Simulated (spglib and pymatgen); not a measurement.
Total pair distribution g(r) of the ideal crystal, all pairs weighted alike, broadened by a Gaussian of σ = 0.08 Å:

(r (Å), g(r)): (1.3, 0.00); (1.4, 0.10); (1.5, 1.08); (1.6, 2.93); (1.7, 1.97); (1.8, 0.32); (1.9, 0.01); (2.0, 0.00); (2.1, 0.04); (2.2, 0.44); (2.3, 1.35); (2.4, 1.67); (2.5, 1.44); (2.6, 1.59); (2.7, 1.22); (2.8, 0.49); (2.9, 0.23); (3.0, 0.52); (3.1, 0.90); (3.2, 0.65); (3.3, 0.54); (3.4, 0.92); (3.5, 1.20); (3.6, 1.55); (3.7, 1.77); (3.8, 1.22); (3.9, 0.73); (4.0, 0.86); (4.1, 1.35); (4.2, 1.46); (4.3, 1.15); (4.4, 1.08); (4.5, 1.03); (4.6, 0.95); (4.7, 1.04); (4.8, 1.03); (4.9, 1.06); (5.0, 0.85); (5.1, 0.70); (5.2, 0.79); (5.3, 0.80); (5.4, 0.73); (5.5, 0.75); (5.6, 1.10); (5.7, 1.37); (5.8, 1.32); (5.9, 1.10); (6.0, 0.90)

Task: To which candidate does the pair distribution belong?
(A) CaTiO3, Cmcm (No. 63), a = 7.6126 Å, b = 7.6928 Å, c = 7.6851 Å, α = β = γ = 90.00°
(B) CaTiO3, Pnma (No. 62), a = 5.4628 Å, b = 7.6364 Å, c = 5.3720 Å, α = β = γ = 90.00°
(C) CaSiO3, P-1 (No. 2), a = 7.0844 Å, b = 7.3253 Å, c = 7.9332 Å, α = 103.40°, β = 95.28°, γ = 90.05°
(D) Ca2V2O7, P-1 (No. 2), a = 6.6774 Å, b = 6.9598 Å, c = 7.0358 Å, α = 85.82°, β = 63.85°, γ = 82.72°

Result: C, CaSiO3, P-1 (No. 2), a = 7.0844 Å, b = 7.3253 Å, c = 7.9332 Å, α = 103.40°, β = 95.28°, γ = 90.05°

Other candidates: CaTiO3, DFT-relaxed, Materials Project mp-1205364; Ca2V2O7, DFT-relaxed, Materials Project mp-27614; CaTiO3, DFT-relaxed, Materials Project mp-4019.

The structure is the DFT-relaxed one (GGA, GGA+U or r2SCAN) of Materials Project entry mp-4429. By spglib and pymatgen, symprec 0.01 Å.
